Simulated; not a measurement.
Input and output of a self-consistent single point for a (100) slab of SiO2 (cut from a parent of space group no. 136; 12 atoms in the cell) (unnamed code).

Method of the run: PBE (plane waves, PAW; the unnamed code).

The change in words: vacuum of 3 angstrom (first run: 14 Å). Reference geometry:
```yaml
crystal:
  lattice:
    - [4.19254, 0.00000, 0.00000]
    - [0.00000, 2.67801, 0.00000]
    - [0.00000, 0.00000, 21.91549]
  atoms:
    - { symbol: Si, position: [0.00000, 0.00000, 0.45217] }
    - { symbol: Si, position: [0.50000, 0.50000, 0.35652] }
    - { symbol: O, position: [0.30600, 0.00000, 0.31941] }
    - { symbol: O, position: [0.19400, 0.50000, 0.41506] }
    - { symbol: O, position: [0.80600, 0.50000, 0.48928] }
    - { symbol: O, position: [0.69400, 0.00000, 0.39364] }
    - { symbol: Si, position: [0.00000, 0.00000, 0.64348] }
    - { symbol: Si, position: [0.50000, 0.50000, 0.54783] }
    - { symbol: O, position: [0.30600, 0.00000, 0.51071] }
    - { symbol: O, position: [0.19400, 0.50000, 0.60637] }
    - { symbol: O, position: [0.80600, 0.50000, 0.68059] }
    - { symbol: O, position: [0.69400, 0.00000, 0.58494] }
```

Reference input (self-consistent single point, DFT, PBE, plane waves, default PAW files): basis.ecutwfc = 30.9 Ry; kpoints.mp_grid.grid = 5 8 1; hamiltonian.xc = pbe; hamiltonian.pseudopotentials = {kind: paw} (the program's default PAW files); scf.occupations.method = fermi_dirac; scf.occupations.width = 0.0015 Ry. This run's input differs from it in these lines:

Input for the unnamed code:
```diff
@@ -5,16 +5,16 @@
     - [0.00000000, 2.67801000, 0.00000000]
-    - [0.00000000, 0.00000000, 21.91549500]
+    - [0.00000000, 0.00000000, 10.91548200]
   atoms:
-    - { symbol: Si, position: [0.00000000, 0.00000000, 0.45217300] }
-    - { symbol: Si, position: [0.50000000, 0.50000000, 0.35651900] }
-    - { symbol: O, position: [0.30600000, 0.00000000, 0.31940900] }
-    - { symbol: O, position: [0.19400000, 0.50000000, 0.41505800] }
-    - { symbol: O, position: [0.80600000, 0.50000000, 0.48928400] }
-    - { symbol: O, position: [0.69400000, 0.00000000, 0.39363500] }
-    - { symbol: Si, position: [0.00000000, 0.00000000, 0.64347700] }
-    - { symbol: Si, position: [0.50000000, 0.50000000, 0.54782700] }
-    - { symbol: O, position: [0.30600000, 0.00000000, 0.51071100] }
-    - { symbol: O, position: [0.19400000, 0.50000000, 0.60636500] }
-    - { symbol: O, position: [0.80600000, 0.50000000, 0.68059100] }
-    - { symbol: O, position: [0.69400000, 0.00000000, 0.58493700] }
+    - { symbol: Si, position: [0.00000000, 0.00000000, 0.40397600] }
+    - { symbol: Si, position: [0.50000000, 0.50000000, 0.21192700] }
+    - { symbol: O, position: [0.30600000, 0.00000000, 0.13741900] }
+    - { symbol: O, position: [0.19400000, 0.50000000, 0.32945800] }
+    - { symbol: O, position: [0.80600000, 0.50000000, 0.47848500] }
+    - { symbol: O, position: [0.69400000, 0.00000000, 0.28644600] }
+    - { symbol: Si, position: [0.00000000, 0.00000000, 0.78806500] }
+    - { symbol: Si, position: [0.50000000, 0.50000000, 0.59602400] }
+    - { symbol: O, position: [0.30600000, 0.00000000, 0.52150500] }
+    - { symbol: O, position: [0.19400000, 0.50000000, 0.71355400] }
+    - { symbol: O, position: [0.80600000, 0.50000000, 0.86258100] }
+    - { symbol: O, position: [0.69400000, 0.00000000, 0.67053200] }
 basis:
```

The program printed (abridged):

```
SCF iter   1: F=—  HF=-7091.372735 eV  |F-HF|=—  |Δ(HF+E_count)|=         —  Δρ=4.46e-3  dr2=4.52e-2  ethr=1.77e-3  ⟨swp⟩=8.7  Hψ=3563  notcnv=0  defer=22
all-band conjugate gradients solve this SCF's bands
preconditioner: auto → Resta (q_TF=auto, 2.448 Å⁻¹)
SCF iter   2: F=—  HF=-7091.365278 eV  |F-HF|=—  |Δ(HF+E_count)|=   7.46e-3  Δρ=2.30e-3  dr2=7.28e-3  ethr=7.06e-5  ⟨swp⟩=2.9  Hψ=1246  notcnv=0  defer=105
   [... lines left out ...]
SCF iter   5: F=—  HF=-7091.364713 eV  |F-HF|=—  |Δ(HF+E_count)|=   1.55e-6  Δρ=1.68e-4  dr2=3.14e-5  ethr=2.00e-7  ⟨swp⟩=2.0  Hψ=945  notcnv=0  defer=105
SCF iter   6: F=—  HF=-7091.364731 eV  |F-HF|=—  |Δ(HF+E_count)|=   1.78e-5  Δρ=4.06e-5  dr2=2.06e-6  ethr=4.91e-8  ⟨swp⟩=2.7  Hψ=1040  notcnv=0  defer=105
SCF iter   7: F=—  HF=-7091.364733 eV  |F-HF|=—  |Δ(HF+E_count)|=   1.73e-6  Δρ=1.50e-5  dr2=2.44e-7  ethr=3.23e-9  ⟨swp⟩=2.2  Hψ=923  notcnv=0  defer=105
SCF iter   8: F=-7091.364733 eV  HF=-7091.364733 eV  |F-HF|=2.26e-8  |Δ(HF+E_count)|=   1.37e-7  Δρ=8.63e-6  dr2=6.84e-8  ethr=1.56e-10  ⟨swp⟩=18.1  Hψ=4169  notcnv=0
SCF 1 converged in 8 iterations: F = -7091.364733 eV  dr2 = 6.84e-8
Free energy (F): -7091.364733 eV
Internal energy: -7091.364733 eV  (E = F + TS)
E sigma→0 (E₀):  -7091.364733 eV
Fermi energy:    7.695551 eV
--- Forces (eV/Å), atoms counted from 1 ---
  atom   1  Si     0.56186484     0.00000000    -0.06021566
  atom   2  Si    -4.73518073     0.00000000    -0.25170945
  atom   3  O      2.81803356     0.00000000    -0.16469780
  atom   4  O     -0.12633581     0.00000000     0.45253404
  atom   5  O     -0.11898738    -0.00000000    -0.10359304
  atom   6  O      1.60061215     0.00000000    -0.60154692
  atom   7  Si    -4.73518073     0.00000000     0.25170945
  atom   8  Si     0.56186484     0.00000000     0.06021566
  atom   9  O     -0.11898738    -0.00000000     0.10359304
   [... lines left out ...]
  atom  12  O     -0.12633581     0.00000000    -0.45253404
--- Stress (GPa, compression-positive) ---
        3.307279       0.000000       0.000000
        0.000000      -8.700537       0.000000
        0.000000       0.000000       4.260761
  P = ⅓ Tr σ = -0.3775 GPa (-3.775 kbar)
  The stress holds the Pulay correction. Without it, at fixed plane waves, as pw.x and ABINIT print it: P = -1.1650 GPa
```

The run converged in 8 iterations. Against the reference run the free energy goes down by 4.9 meV/atom, the largest force goes from 4.794 to 4.742 eV/Å and the gap on the mesh goes from 3.444 to 3.427 eV.

The starting cell has typed, rounded lattice constants, without a prior relaxation at this level. The slab is cut from that crystal, and its faces are unrelaxed. Its lattice was rescaled by up to half a per cent. Spin polarisation is off, though cut faces can carry moments; a gap of a slab can lie between surface states. Forces in this geometry exceed 1 eV/Å.
